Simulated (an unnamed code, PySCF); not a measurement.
Potential energy curve for SMILES P (H3P). The P1–H4 bond (P1 also carries H, H; H4 carries nothing else) is stretched with both fragments frozen at the PBE0/def2-TZVP optimised geometry.

Levels: RKS-PBE = restricted PBE/cc-pVTZ (unnamed code); UKS-PBE = unrestricted PBE/cc-pVTZ (unnamed code); UKS-CAM-B3LYP = unrestricted CAM-B3LYP/cc-pVTZ in PySCF; MRCISD+Q = FIC MRCISD+Q on CASSCF(8,7)/cc-pVTZ, frozen core in the unnamed code.

Energies relative to the lowest point of each curve near equilibrium, in kcal/mol; the last columns give the difference from MRCISD+Q:

| R / Å | RKS-PBE | UKS-PBE | UKS-CAM-B3LYP | MRCISD+Q | RKS-PBE − MRCISD+Q | UKS-PBE − MRCISD+Q | UKS-CAM-B3LYP − MRCISD+Q |
|---|---|---|---|---|---|---|---|
| 1.06 | 61.2 | 61.2 | 58.5 | 59.0 | 2.2 | 2.2 | -0.5 |
| 1.12 | 38.3 | 38.3 | 36.1 | 36.3 | 2.0 | 2.0 | -0.3 |
| 1.20 | 18.2 | 18.2 | 16.6 | 16.7 | 1.5 | 1.5 | -0.1 |
| 1.28 | 6.8 | 6.8 | 5.7 | 5.8 | 1.0 | 1.0 | -0.1 |
| 1.33 | 2.8 | 2.8 | 2.1 | 2.2 | 0.6 | 0.6 | -0.1 |
| 1.38 | 0.7 | 0.7 | 0.3 | 0.4 | 0.3 | 0.3 | 0.0 |
| 1.42 | 0.0 | 0.0 | 0.0 | 0.0 | 0.0 | 0.0 | 0.0 |
| 1.47 | 0.3 | 0.3 | 0.6 | 0.6 | -0.3 | -0.3 | 0.1 |
| 1.48 | 0.4 | 0.4 | 0.9 | 0.8 | -0.4 | -0.4 | 0.1 |
| 1.56 | 3.0 | 3.0 | 4.0 | 3.8 | -0.9 | -0.9 | 0.2 |
| 1.64 | 7.0 | 7.0 | 8.8 | 8.3 | -1.3 | -1.3 | 0.4 |
| 1.75 | 14.2 | 14.2 | 16.8 | 15.9 | -1.8 | -1.8 | 0.8 |
| 1.92 | 26.7 | 26.7 | 30.7 | 28.8 | -2.2 | -2.2 | 1.9 |
| 2.13 | 42.3 | 42.3 | 48.2 | 44.1 | -1.8 | -1.8 | 4.1 |
| 2.37 | 58.5 | 58.5 | 64.8 | 58.6 | -0.1 | -0.1 | 6.3 |
| 2.55 | 68.9 | 68.6 | 72.5 | 66.8 | 2.1 | 1.8 | 5.7 |
| 2.85 | 83.2 | 77.7 | 79.5 | 75.9 | 7.3 | 1.8 | 3.6 |
| 3.10 | 92.3 | 81.2 | 82.4 | 80.2 | 12.1 | 1.0 | 2.2 |
| 3.50 | 102.7 | 83.3 | 84.5 | 83.3 | 19.4 | 0.0 | 1.2 |
| 3.82 | 108.3 | 84.0 | 85.2 | 84.3 | 24.0 | -0.3 | 0.9 |
| 4.31 | 113.7 | 84.3 | 85.7 | 84.8 | 28.9 | -0.5 | 0.9 |
| 4.91 | 117.2 | 84.5 | 85.9 | 85.0 | 32.2 | -0.5 | 0.9 |

RKS-PBE is furthest from MRCISD+Q at 4.91 (32.2 kcal/mol, above); its mean absolute difference over the points is 6.5 kcal/mol.

UKS-PBE is furthest from MRCISD+Q at 1.06 (2.2 kcal/mol, above); its mean absolute difference over the points is 1.0 kcal/mol.

UKS-CAM-B3LYP is furthest from MRCISD+Q at 2.37 (6.3 kcal/mol, above); its mean absolute difference over the points is 1.4 kcal/mol.

The restricted form behind RKS-PBE keeps the bonding electrons paired and can't separate into open-shell fragments. The unrestricted determinant behind UKS-PBE is spin-contaminated at 2.55 to 4.91 Å (<S²> up to 1.0, against 0.00 for a pure singlet). The unrestricted determinant behind UKS-CAM-B3LYP is spin-contaminated at 2.37 to 4.91 Å (<S²> up to 1.0, against 0.00 for a pure singlet).
